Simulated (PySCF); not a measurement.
Gas-phase reaction: SnH₂ + 2 SnCl₃ = 2 SnCl₂ + SnH₂Cl₂

Energies from PySCF, thermal terms from the rigid-rotor harmonic-oscillator model, ideal gas at 1 bar. † marks an energy on the PBE0/def2-TZVP geometry and frequencies; other levels use their own. MP2 freezes the core. Open shells (unrestricted): SnCl₃ (multiplicity 2); the rest are closed-shell singlets. Sn: scalar-relativistic def2 core potential, no spin-orbit coupling. SnH₂, SnCl₃, SnH₂Cl₂: computed as isolated molecules; such fragments, hydroxides, amides, oligomers or adducts are transient or little studied in the gas. MP2 isn't extrapolated to the basis-set limit.

| level | ΔH°(298 K), kJ |
|---|---|
| M06-2X/def2-TZVP† | … |
| MP2/def2-SVP† | -279 |
| PBE/def2-SVP | -279 |
| PBE0/def2-TZVP | -292 |
| LDA/def2-TZVP† | … |
| ωB97M-V/def2-TZVP† | … |

Q: Fill in the missing entries.

A: 
- M06-2X/def2-TZVP†, ΔH°(298 K), kJ: -271
- LDA/def2-TZVP†, ΔH°(298 K), kJ: -302
- ωB97M-V/def2-TZVP†, ΔH°(298 K), kJ: -299
